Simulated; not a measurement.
Job for the program: R-PBE/def2-TZVPPD on PH3 (SMILES P) with ghost functions. Files ending in .json are basis or fitting sets from the Basis Set Exchange.

Input for the program:
```yaml
crystal:
  periodic: [false, false, false]
  atoms:
    - {symbol: P, position_ang: [0.07020666, 0.08265394, 0.12188907]}
    - {symbol: H, position_ang: [-0.71456912, -0.96664229, 0.66022884]}
    - {symbol: H, position_ang: [-0.17766690, -0.29773530, -1.22451767]}
    - {symbol: H, position_ang: [1.27750538, -0.65327445, 0.20408377]}
basis:
  gaussian:
    orbitals: def2-TZVPPD.json
    ghost_atoms:
      - {symbol: C, position_ang: [0.96929192, -0.88156539, 3.54935707]}
      - {symbol: C, position_ang: [0.39262561, 0.31309313, 3.59041981]}
      - {symbol: C, position_ang: [-1.07473970, 0.55661265, 3.73879729]}
      - {symbol: H, position_ang: [0.38813601, -1.79410885, 3.62443351]}
      - {symbol: H, position_ang: [2.04022748, -0.99200952, 3.43787157]}
      - {symbol: H, position_ang: [1.01625822, 1.19897366, 3.50612420]}
      - {symbol: H, position_ang: [-1.46028531, 1.12704264, 2.88926524]}
      - {symbol: H, position_ang: [-1.63037184, -0.37981564, 3.80551900]}
      - {symbol: H, position_ang: [-1.28488388, 1.14554416, 4.63614579]}
hamiltonian:
  xc: {name: PBE}
scf: {lower_state_search: off}
```

Program output:

```
WARN dft: RAYON_NUM_THREADS=1 ignored (pool sized by the plan → 1); use --threads N
Functional definition: PBE
these checks for a lower state are left out or cut short: stability, starts, cluster_reference, orbital_swaps, neighbouring_geometries, increment
integrals: 0.24 GiB planned
1273 factors; their error is unknown
mean field: 1.82 GiB planned
mean field evaluation 1: about -9332.1507 eV, gradient 1.6e1 eV
mean field evaluation 2: about -9332.4385 eV, gradient 1.5e1 eV
mean field evaluation 4: about -9333.0909 eV, gradient 6.2e-1 eV
mean field evaluation 8: about -9333.0735 eV, gradient 7.0e-3 eV
mean field -9333.07349075 eV, -342.9841246008 hartree, gradient 3.4e-6 eV, S^2 0.000000; 0 other end points of the search recorded, 0 dependent functions left out
reference -9333.07353190 eV, -342.9841261130 hartree; 9, 9 occupied and 303, 303 virtual orbitals, 1273 factors
Total energy: -9333.07353190 eV, -342.9841261130 hartree
Checks for a lower state left out: stability, starts, cluster_reference, orbital_swaps, neighbouring_geometries, increment
```

The calculation finished and met its thresholds.

Cost: around 2.8 core-seconds (rough).
